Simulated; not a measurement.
# Stack of Sc2NF2 MXene under Ti2CO2 MXene, shifted by a third of the diagonal in a perpendicular field

What dipole does a perpendicular field induce in the stack of Sc2NF2 MXene under Ti2CO2 MXene, shifted by a third of the diagonal? A positive field points along +c.

Main program and level: unnamed code; plane-wave DFT, RPBE-D3(BJ), built-in PAW.

## Step 1: Set-up

The cell holds 10 atoms: 2 F, 2 Sc, 1 N, 2 O, 2 Ti and 1 C. Its edges and angles: a = 3.127 Å, b = 3.127 Å, c = 30.023 Å, α = 90.0°, β = 90.0°, γ = 120.0°. Regions: layer 1: Sc2NF2 MXene, 5 atoms (2 F, 2 Sc and 1 N); layer 2: Ti2CO2 MXene, 5 atoms (2 O, 2 Ti and 1 C). Vacuum lies along c.

## Step 2: Relaxation

The starting cell is a guess, so the in-plane lattice and the atoms are relaxed first, with the slab cut off from its images along the normal. The program lengthens the vector along the normal by itself, so c and the volume that it reports differ from the typed ones.

The input, input.yaml:

```yaml
crystal:
  lattice:
    - [3.12741, 0.0, 0.0]
    - [-1.563705, 2.708416508, 0.0]
    - [0.0, 0.0, 30.0232999182]
  atoms:
    - { symbol: F, position: [0.3333333333, 0.6666666667, 0.2997671816] }
    - { symbol: Sc, position: [0.6666666667, 0.3333333333, 0.3345870258] }
    - { symbol: "N", position: [0.0, 0.0, 0.3760452674] }
    - { symbol: Sc, position: [0.3333333333, 0.6666666667, 0.4175035091] }
    - { symbol: F, position: [0.6666666667, 0.3333333333, 0.4523233532] }
    - { symbol: O, position: [0.6666666667, 0.3333333333, 0.5455842541] }
    - { symbol: Ti, position: [0.0, 0.0, 0.5821644438] }
    - { symbol: C, position: [0.3333333333, 0.6666666667, 0.6229085363] }
    - { symbol: Ti, position: [0.6666666667, 0.3333333333, 0.6636526287] }
    - { symbol: O, position: [0.0, 0.0, 0.7002328184] }
  periodic: [true, true, false]
kpoints:
  mp_grid: { grid: [12, 12, 1] }
hamiltonian:
  xc: rpbe
  dispersion: d3bj
scf:
  occupations: { method: fermi_dirac, width: 0.05 }
  convergence: { dr2_threshold: 1.0e-09 }
relax:
  f_tol: 0.004
  max_steps: 90
  cell: {}
output:
  write_potential: true
  write_density: true
  volumetric_format: npy
```

On the command line:

```sh
$ dft run input.yaml --threads 4 --pin off --max-ram 6144MiB --backend cpu --events-out ev --progress --plain --runs-dir out
```

Numbers of over 12 decimals in the logs are rounded to 6 here.

Output:

```text
Warning: crystal.periodic: the lattice vector that does not repeat stood 0.000° off the slab's normal, 30.023 Å along it as the deck builds it. The run solves the slab on a vector along the normal, 47.847 Å long, with every atom where it was (on the deck's vector they left 18.00 Å outside them, and the widest stretch free of ions among them is 2.80 Å). A fractional position that the run reports is one of the run's ce [...]
Warning: relax.cell: scf.convergence.dr2_threshold = 1e-9 eV is looser than the 2.06174625135e-10 eV advised for a relaxation that steers and ends on the stress (1e-10 eV for each atom of the cell: 10, times the square of relax.cell.stress_2d_tol = 0.05 N/m over 22.0 Å (the atoms' height at the walk's start and 5 Å past either face), 2.270e-2 GPa, over a crystal's default 0.05). What an SCF threshold leaves in a stress goes as its square root, and in the free energy as the threshold itself, and one threshold admits the most on a small cell: [figures from the program's tests cut] Set scf.convergence.dr2_threshold to 2.06174625135e-10 eV or tighter. [rest of the remark cut]
crystal.periodic: the lattice vector that does not repeat stood 0.000° off the slab's normal, 30.023 Å along it as the deck builds it. The run solves the slab on a vector along the normal, 47.847 Å long, with every atom where it was (on the deck's vector they left 18.00 Å outside them, and the widest stretch free of ions among them is 2.80 Å). A fractional position that the run reports is one of the run's cell, which [...]
Engine: dft, aarch64-unknown-linux-gnu
Pseudopotentials: kind: paw
Pseudopotential: F, paw, valence charge 7, recommended cutoff 420 eV (normal), F.paw
Pseudopotential: Sc, paw, valence charge 11, recommended cutoff 420 eV (normal), Sc.paw
Pseudopotential: N, paw, valence charge 5, recommended cutoff 420 eV (normal), N.paw
Pseudopotential: O, paw, valence charge 6, recommended cutoff 420 eV (normal), O.paw
Pseudopotential: Ti, paw, valence charge 12, recommended cutoff 420 eV (normal), Ti.paw
Pseudopotential: C, paw, valence charge 4, recommended cutoff 420 eV (normal), C.paw
Functional definition: RPBE
  parameter kappa = 0.804
  parameter beta = 0.066725
  exchange = rpbe_x(kappa = kappa, mu = beta*pi^2/3)
  correlation = pbe_c(beta = beta)
Crystal: 10 atoms, lattice volume = 405.276 Å³
Basis set: ecut = 420 eV, 7839 PW (Γ), exchange–correlation on 48×48×640 points (8 copies of the dense FFT grid, shifted against one another)
Bands: 51, of which v1, the nominal top of the filled ones, is band 41 counted from 1 (40 counted from 0)
Symmetry: 6 space group operations
Space group: P3m1 (ITA 156), of the structure as read, at distance tolerance 7.4e-5 Å
k-points: 19 of 144 (time reversal used)
Non-local potential: F, projectors of the file, l = 0: 2, l = 1: 2, l = 2: 1
Non-local potential: Sc, projectors of the file, l = 0: 3, l = 1: 2, l = 2: 3, l = 3: 1
Non-local potential: N, projectors of the file, l = 0: 2, l = 1: 2, l = 2: 1
Non-local potential: O, projectors of the file, l = 0: 2, l = 1: 2, l = 2: 1
Non-local potential: Ti, projectors of the file, l = 0: 3, l = 1: 2, l = 2: 3, l = 3: 1
Non-local potential: C, projectors of the file, l = 0: 2, l = 1: 2, l = 2: 1
PAW form: soft (Blöchl's): semilocal exchange-correlation on the pseudo side does not see the compensation charge
PAW frozen core: F, regenerated for the run's functional, and the local potential with it (the file was generated under x = pbe(κ = 0.804, μ = 0.219515), c = pbe(β = 0.066725))
PAW frozen core: Sc, regenerated for the run's functional, and the local potential with it (the file was generated under x = pbe(κ = 0.804, μ = 0.219515), c = pbe(β = 0.066725))
PAW frozen core: N, regenerated for the run's functional, and the local potential with it (the file was generated under x = pbe(κ = 0.804, μ = 0.219515), c = pbe(β = 0.066725))
PAW frozen core: O, regenerated for the run's functional, and the local potential with it (the file was generated under x = pbe(κ = 0.804, μ = 0.219515), c = pbe(β = 0.066725))
PAW frozen core: Ti, regenerated for the run's functional, and the local potential with it (the file was generated under x = pbe(κ = 0.804, μ = 0.219515), c = pbe(β = 0.066725))
PAW frozen core: C, regenerated for the run's functional, and the local potential with it (the file was generated under x = pbe(κ = 0.804, μ = 0.219515), c = pbe(β = 0.066725))
PAW one-centre angular grid: F, 110 points (default); XC on 64 Gauss nodes
PAW one-centre angular grid: Sc, 590 points (default); XC on 64 Gauss nodes
PAW one-centre angular grid: N, 110 points (default); XC on 64 Gauss nodes
PAW one-centre angular grid: O, 110 points (default); XC on 64 Gauss nodes
PAW one-centre angular grid: Ti, 590 points (default); XC on 64 Gauss nodes
PAW one-centre angular grid: C, 110 points (default); XC on 64 Gauss nodes
Initial density: superposition of atomic densities (neutral atoms: chi_scale 0, normalization atom), corrected by the library's trained network
Initial wavefunctions: pseudopotential atomic-orbital guess
Functional: x = rpbe, c = pbe(β = 0.066725)
SCF iter   1: F=—  HF=-12711.032591 eV  |F-HF|=—  |Δ(HF+E_count)|=         —  Δρ=6.58e-3  dr2=5.78e0  ethr=1.77e-3  ⟨swp⟩=13.2  Hψ=6159  notcnv=0  defer=1
preconditioner: auto → LDOS  [metal: Δε(μ)=0.005 eV  Ē_g=8.621 eV  σ=0.050 eV  W_gap=0.03  n_scr=30 (ndim 8)  ℏωp=12.4 eV  f_vac=0.701  D(μ)=3.35/eV (n_scr^D=18)  β→1.0]
SCF iter   2: F=—  HF=-12710.973372 eV  |F-HF|=—  |Δ(HF+E_count)|=   5.92e-2  Δρ=9.86e-3  dr2=1.58e0  ethr=1.77e-3  ⟨swp⟩=2.5  Hψ=1463  notcnv=0  defer=65
SCF iter   3: F=—  HF=-12710.916723 eV  |F-HF|=—  |Δ(HF+E_count)|=   5.66e-2  Δρ=4.76e-3  dr2=9.28e-1  ethr=1.77e-3  ⟨swp⟩=2.8  Hψ=1365  notcnv=0  defer=57
SCF iter   4: F=—  HF=-12710.903821 eV  |F-HF|=—  |Δ(HF+E_count)|=   1.29e-2  Δρ=5.47e-3  dr2=2.18e0  ethr=1.15e-3  ⟨swp⟩=2.9  Hψ=1510  notcnv=0  defer=37  recentre
SCF iter   5: F=—  HF=-12710.876115 eV  |F-HF|=—  |Δ(HF+E_count)|=   2.77e-2  Δρ=1.75e-3  dr2=4.85e-1  ethr=1.15e-3  ⟨swp⟩=2.6  Hψ=1293  notcnv=0  defer=33
SCF iter   6: F=—  HF=-12710.869364 eV  |F-HF|=—  |Δ(HF+E_count)|=   6.75e-3  Δρ=1.08e-3  dr2=2.45e-2  ethr=5.99e-4  ⟨swp⟩=1.8  Hψ=1218  notcnv=0  defer=35
SCF iter   7: F=—  HF=-12710.867781 eV  |F-HF|=—  |Δ(HF+E_count)|=   1.58e-3  Δρ=4.75e-4  dr2=1.81e-2  ethr=3.02e-5  ⟨swp⟩=3.2  Hψ=1368  notcnv=0  defer=44
SCF iter   8: F=—  HF=-12710.867617 eV  |F-HF|=—  |Δ(HF+E_count)|=   1.64e-4  Δρ=1.31e-4  dr2=2.35e-4  ethr=2.23e-5  ⟨swp⟩=1.5  Hψ=1010  notcnv=0  defer=42
[...]
relax step   6: F+E_penalty+E_count = -12712.39970184 eV  Δ(F+E_penalty+E_count) = +2.346e-5 eV  max|allowed force component| = 1.142e-2 eV/Å  Δτ_max = 0.0034 Å  P = -0.005 N/m  Ω = 369.889 Å³  energy of the carried Pulay correction = +3.196e-2 eV  fix = [c, alpha, beta]  reactions: c -0.000 N/m  (9 SCF iters, accepted)
relax step   7: F+E_penalty+E_count = -12712.39970781 eV  Δ(F+E_penalty+E_count) = -5.963e-6 eV  max|allowed force component| = 8.948e-3 eV/Å  Δτ_max = 0.0008 Å  P = -0.005 N/m  Ω = 369.894 Å³  energy of the carried Pulay correction = +3.195e-2 eV  fix = [c, alpha, beta]  reactions: c -0.000 N/m  (7 SCF iters, accepted)
relax step   8: F+E_penalty+E_count = -12712.39974232 eV  Δ(F+E_penalty+E_count) = -3.451e-5 eV  max|allowed force component| = 2.019e-3 eV/Å  Δτ_max = 0.0062 Å  P = +0.011 N/m  Ω = 369.892 Å³  energy of the carried Pulay correction = +3.196e-2 eV  fix = [c, alpha, beta]  reactions: c +0.000 N/m  (9 SCF iters, accepted)
relax step   9: F+E_penalty+E_count = -12712.38152845 eV  Δ(F+E_penalty+E_count) = +1.821e-2 eV  max|allowed force component| = 1.923e-3 eV/Å  Δτ_max = 0.0000 Å  P = -0.521 N/m  Ω = 369.892 Å³  fix = [c, alpha, beta]  reactions: c -0.000 N/m  stress off target by 5.21e-1 N/m on what of the cell is left free  SCF on the basis re-selected at this cell (its energy is not comparable with the rows above)  (8 SCF iters)
relax step  10: F+E_penalty+E_count = -12712.38227163 eV  Δ(F+E_penalty+E_count) = -7.432e-4 eV  max|allowed force component| = 1.420e-2 eV/Å  Δτ_max = 0.0027 Å  P = +0.006 N/m  Ω = 369.308 Å³  energy of the carried Pulay correction = +5.523e-4 eV  fix = [c, alpha, beta]  reactions: c +0.000 N/m  (8 SCF iters, accepted)
relax step  11: F+E_penalty+E_count = -12712.38226825 eV  Δ(F+E_penalty+E_count) = +3.379e-6 eV  max|allowed force component| = 4.677e-4 eV/Å  Δτ_max = 0.0003 Å  P = -0.001 N/m  Ω = 369.316 Å³  energy of the carried Pulay correction = +5.445e-4 eV  fix = [c, alpha, beta]  reactions: c -0.000 N/m  (6 SCF iters, accepted)
iter 1 solved again at ethr=4.43e-7 eV; its pass at ethr=3.10e-3 eV (dr2=3.59e-4 eV) is discarded
SCF iter   1: F=—  HF=-12712.381835 eV  |F-HF|=—  |Δ(HF+E_count)|=         —  Δρ=7.51e-6  dr2=4.40e-8  ethr=4.43e-7  ⟨swp⟩=6.4  Hψ=9992  notcnv=0
eigensolver tolerance schedule: the retry pair's looser diagonalisation over-reported the residual by 8159.73 of it (diagonalisation noise at an unbounded share of the residual, at the tolerance the schedule requests for it); recorded, not acted on — ethr = c·dr2/N_el stays at c = 1.0e-1
preconditioner: auto → LDOS  [metal: Δε(μ)=0.049 eV  Ē_g=9.131 eV  σ=0.050 eV  W_gap=0.24  n_scr=32 (ndim 8)  ℏωp=13.0 eV  f_vac=0.699  D(μ)=1.56/eV (n_scr^D=12)  β→1.0]
SCF iter   2: F=—  HF=-12712.381763 eV  |F-HF|=—  |Δ(HF+E_count)|=   7.24e-5  Δρ=4.80e-6  dr2=4.64e-8  ethr=5.43e-11  ⟨swp⟩=6.5  Hψ=4042  notcnv=0
SCF iter   3: F=—  HF=-12712.381763 eV  |F-HF|=—  |Δ(HF+E_count)|=   9.60e-8  Δρ=1.91e-6  dr2=9.33e-9  ethr=5.43e-11  ⟨swp⟩=3.0  Hψ=1701  notcnv=0
SCF iter   4: F=—  HF=-12712.381763 eV  |F-HF|=—  |Δ(HF+E_count)|=   2.23e-8  Δρ=1.37e-6  dr2=7.62e-9  ethr=1.15e-11  ⟨swp⟩=3.2  Hψ=1947  notcnv=0
SCF iter   5: F=—  HF=-12712.381763 eV  |F-HF|=—  |Δ(HF+E_count)|=   6.59e-9  Δρ=6.92e-7  dr2=1.56e-9  ethr=9.41e-12  ⟨swp⟩=2.6  Hψ=1528  notcnv=0
SCF iter   6: F=-12712.381763 eV  HF=-12712.381763 eV  |F-HF|=2.29e-10  |Δ(HF+E_count)|=   1.91e-9  Δρ=2.37e-7  dr2=1.26e-10  ethr=1.23e-12  ⟨swp⟩=17.3  Hψ=8167  notcnv=0
SCF 12 converged in 6 iterations: F = -12712.381763 eV  dr2 = 1.26e-10
relax step  12: F+E_penalty+E_count = -12712.38176295 eV  Δ(F+E_penalty+E_count) = +5.053e-4 eV  max|allowed force component| = 4.706e-4 eV/Å  Δτ_max = 0.0000 Å  P = -0.012 N/m  Ω = 369.316 Å³  fix = [c, alpha, beta]  reactions: c -0.000 N/m  stress off target by 1.15e-2 N/m on what of the cell is left free  SCF on the basis re-selected at this cell (its energy is not comparable with the rows above)  (6 SCF iters)
basis re-selected at this cell: Δ(F+E_penalty+E_count) = +5.053e-4 eV, ΔP = -0.011 N/m vs the last step (what re-selecting the basis moved, of the pressure what is left beyond the Pulay correction that the steps carried, after the strain that the cell walked since its last selection, with what the two solves' SCF thresholds leave and, on support functions, any second-order correction that the steps lacked; it is no m [...]
SCF converged after 6 iterations
Free energy (F): -12712.381763 eV
Harris-Foulkes:  -12712.381763 eV  (|F-HF|=2.29e-10)
Internal energy: -12712.369245 eV  (E = F + TS)
E sigma→0 (E₀):  -12712.375504 eV
Entropy (-TS):   -0.012518 eV (-1.252 meV/atom)
Fermi energy:    -5.123128 eV
--- Per-component energies (eV) ---
  E_band       = -2007.115356
  E_kinetic    = 2079.701830
  E_local      = -563752.430730  (includes V_loc(G=0)·N_el)
  E_nonlocal   = 477.864919
  E_hartree    = 280514.950879
  E_xc         = -835.004688
  E_vxc        = -1049.708771  (∫ρ·V_xc dr)
  E_paw        = -4971.101590  (= ΣΔE_a)
  E_vpaw       = -792.453117  (= ΣTr[D̂ρ^β])
  E_aug_tail   = 0.009467  (compensation charges beyond the density's cutoff)
  E_ewald      = 273788.207788
  E_disp       = -14.237860  (pairwise vdW)
  E_core_change = -0.329261  (= ΣΔE_core)
  E_smearing   = -0.012518  (= −TS)
  E_closure    = 0.000000  (closes the sum)
  Σ components = -12712.381763   (vs F -12712.381763, Δ=0.00e0)
--- Forces (eV/Å), atoms counted from 1 ---
  atom   1  F     -0.00000000     0.00000000    -0.00014907
  atom   2  Sc     0.00000000    -0.00000000     0.00007378
  atom   3  N      0.00000000     0.00000000    -0.00007882
  atom   4  Sc    -0.00000000     0.00000000     0.00017450
  atom   5  F      0.00000000    -0.00000000    -0.00008362
  atom   6  O     -0.00000000     0.00000000     0.00031883
  atom   7  Ti    -0.00000000     0.00000000    -0.00020944
  atom   8  C     -0.00000000    -0.00000000     0.00047241
  atom   9  Ti     0.00000000    -0.00000000    -0.00019088
  atom  10  O      0.00000000    -0.00000000    -0.00030941
  max |Σ_I F_I| component: 1.83e-5 eV/Å
--- 2D stress c σ (N/m, compression-positive) ---
       -0.011535       0.000000      -0.000000
        0.000000      -0.011535      -0.000000
       -0.000000      -0.000000      -0.000000
  P = ½ c Tr σ = -0.0115 N/m
--- Band table (eV; the first three rows and the last of 19) ---
  k-point 0: bands = [... 37 lower, -6.3735, -5.5135, -5.5135, -4.6196, -4.6196, -4.1696, -3.7932, -3.7932, ... 6 higher]
  k-point 1: bands = [... 37 lower, -6.2902, -6.2053, -5.9509, -4.4395, -4.1938, -4.1906, -3.9279, -3.7244, ... 6 higher]
  k-point 2: bands = [... 37 lower, -7.4148, -6.5290, -6.2644, -4.7033, -4.5872, -3.8211, -3.6683, -3.4024, ... 6 higher]
  k-point 18: bands = [... 37 lower, -8.4917, -8.2043, -8.1531, -3.8817, -3.5675, -3.5033, -3.4737, -3.0412, ... 6 higher]
  the weakly bound empty levels are not read free of the cell's end (no_gap_told)
--- Relaxed structure (10 steps of the walk, 10 accepted, 2 SCFs on fresh bases) ---
  F+E_penalty+E_count = -12712.38176295 eV   max|allowed force component| = 4.706e-4 eV/Å   (the final SCF, on the basis selected at the relaxed cell)
  cell:  # Å, volume = 369.3161 Å³
    - [2.985439, 0, 0]
    - [-1.492720, 2.585466, 0]
    - [0, 0, 47.846600]
  atoms:
    - { symbol: F, position: [0.333333, 0.666667, 0.183464] }
    - { symbol: Sc, position: [0.666667, 0.333333, 0.210224] }
    - { symbol: N, position: [-1.489725102566734e-17, -2.2204460492590215e-17, 0.235605] }
    - { symbol: Sc, position: [0.333333, 0.666667, 0.261092] }
    - { symbol: F, position: [0.666667, 0.333333, 0.287109] }
    - { symbol: O, position: [0.666667, 0.333333, 0.345591] }
    - { symbol: Ti, position: [-1.3309012785675954e-17, -2.2204460492584758e-17, 0.365504] }
    - { symbol: C, position: [0.333333, 0.666667, 0.391300] }
    - { symbol: Ti, position: [0.666667, 0.333333, 0.417299] }
    - { symbol: O, position: [-2.0689479895246567e-17, -2.2204460492585127e-17, 0.436983] }
```

Wall time 3.3 min (4 threads of Arm Neoverse V1, shared host); peak memory 1 GiB; 13 min of CPU time.

This run has no spin polarisation although its electron count is odd.

Relaxation path:

```csv
step,energy less that of the first step (eV),largest force component (eV/Å),volume (Å³)
1,0.0000,3.1829,405.28
2,-1.4500,1.1639,369.44
3,-1.4869,0.5346,370.90
4,-1.5317,0.1529,369.17
5,-1.5321,0.0645,369.65
6,-1.5321,0.0114,369.89
7,-1.5321,0.0089,369.89
8,-1.5321,0.0020,369.89
9*,-1.5139,0.0019,369.89
10,-1.5146,0.0142,369.31
11,-1.5146,0.0005,369.32
12*,-1.5141,0.0005,369.32
```

Relaxation steps marked * repeat the geometry before them on a plane-wave basis chosen anew for their cell, so energy and pressure can jump there.

The run keeps the 6 symmetry operations that it works with, so distortions that break them were not tested.

```csv
cell as run,before,after,change
a (Å),3.127,2.985,-4.5 %
b (Å),3.127,2.985,-4.5 %
```

The atoms that moved most (Å, along periodic axes as changes of fractional coordinates times the final cell, across vacuum about the mean position):

```csv
atom,dx,dy,dz,length
F1,0.000,0.000,-0.222,0.222
F5,0.000,0.000,0.157,0.157
O6,0.000,0.000,0.155,0.155
O10,0.000,0.000,-0.115,0.115
Sc4,0.000,0.000,-0.042,0.042
Ti9,0.000,0.000,0.041,0.041
C8,0.000,0.000,0.021,0.021
N3,0.000,0.000,-0.017,0.017
```

Numbers from this step:

* energy at zero smearing: -12712.3755 eV

The lattice constant a goes from 3.127 to 2.985 Å.

(Part 1 of 3 ends here.)

[Logs are printed without paths, hosts, clocks, repeated set-up lines and the standing remarks that a program may print on its own settings, such as how far it seeks lower states.]

[Hosts, paths, dates, database ids (printed as entryN), source tags and the programs' standing remarks are cut or masked in the printed files.]

[Maps of the electrostatic potential energy from the program leave out the sawtooth potential of an applied field or a dipole correction, so their vacuum need not be flat; planar profiles and work functions include it.]
